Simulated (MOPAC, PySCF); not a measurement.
Two conformers of C3H9N (SMILES CCCN), B3LYP-D3(BJ)/def2-TZVP minima.
Conformer 1 (charge 0, multiplicity 1):
```xyz
13

C      1.7420    -0.0264    -0.0259
C      0.3194     0.1905     0.4828
C     -0.7452    -0.2095    -0.5407
N     -2.1354    -0.0311    -0.1266
H      2.4834     0.2655     0.7196
H      1.9303     0.5595    -0.9289
H      1.9153    -1.0767    -0.2733
H      0.1764     1.2431     0.7500
H      0.1614    -0.3844     1.4017
H     -0.6091    -1.2610    -0.8119
H     -0.5944     0.3622    -1.4615
H     -2.3152     0.9397     0.1050
H     -2.3289    -0.5714     0.7096
```
Conformer 2 (charge 0, multiplicity 1):
```xyz
13

C     -1.74480     0.11750     0.26687
C     -0.44658    -0.09421    -0.50584
C      0.79260     0.15437     0.34387
N      2.01125    -0.02576    -0.44715
H     -1.80872    -0.55226     1.12792
H     -2.61611    -0.06846    -0.36303
H     -1.81774     1.14216     0.63947
H     -0.41276    -1.11901    -0.89263
H     -0.40839     0.56540    -1.37627
H      0.74818    -0.49029     1.23575
H      0.77893     1.18713     0.70444
H      2.83539     0.17015     0.10841
H      2.08875    -0.98672    -0.76183
```

No zero-point or thermal terms.

Rows in 3-21G carry no dispersion term and start afresh at each structure. The state that PM6 reach isn't checked.

Run with MOPAC for PM6 (differences of heats of formation); PySCF for 3-21G rows. 

Task: One of these levels gives 0.32 kcal/mol for the electronic energy of conformer 2 less that of conformer 1. Name it.
A. HF/3-21G
B. PM6
C. B3LYP/3-21G

Result: A, HF/3-21G. The others give 2.38 (PM6), 0.90 (B3LYP/3-21G)
